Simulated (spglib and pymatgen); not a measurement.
```yaml
crystal:
  lattice:
    - [8.89714, 0.00000, 0.00000]
    - [-4.44857, 7.70515, 0.00000]
    - [0.00000, 0.00000, 4.02624]
  atoms:
    - { symbol: Tm, position: [0.00000, 0.00000, 0.00000] }
    - { symbol: Tm, position: [0.33333, 0.66667, 0.50000] }
    - { symbol: Tm, position: [0.66667, 0.33333, 0.50000] }
    - { symbol: Al, position: [0.50000, 0.00000, 0.00000] }
    - { symbol: Al, position: [0.50000, 0.50000, 0.00000] }
    - { symbol: Al, position: [0.00000, 0.50000, 0.00000] }
    - { symbol: Al, position: [0.70230, 0.00000, 0.50000] }
    - { symbol: Al, position: [0.29770, 0.00000, 0.50000] }
    - { symbol: Al, position: [0.70230, 0.70230, 0.50000] }
    - { symbol: Al, position: [0.29770, 0.29770, 0.50000] }
    - { symbol: Al, position: [0.00000, 0.70230, 0.50000] }
    - { symbol: Al, position: [0.00000, 0.29770, 0.50000] }
    - { symbol: Ni, position: [0.18073, 0.36146, 0.00000] }
    - { symbol: Ni, position: [0.81927, 0.63854, 0.00000] }
    - { symbol: Ni, position: [0.81927, 0.18073, 0.00000] }
    - { symbol: Ni, position: [0.18073, 0.81927, 0.00000] }
    - { symbol: Ni, position: [0.63854, 0.81927, 0.00000] }
    - { symbol: Ni, position: [0.36146, 0.18073, 0.00000] }
```

**Question.** Give the reciprocal lattice vectors (with 2π) and the volume of the Brillouin zone.

**Answer.** rows in 1/Å:
```
0.7062  0.4077  0.0000
0.0000  0.8155  0.0000
0.0000  0.0000  1.5606
```

Zone volume 0.8987 Å⁻³.

**Question.** How many irreducible k-points remain of a Γ-centred 6×6×12 mesh, with time reversal?

**Answer.** 49 of 432.

Structure: Materials Project mp-1190028, relaxed with DFT. Analysis: spglib and pymatgen, 0.01 Å.
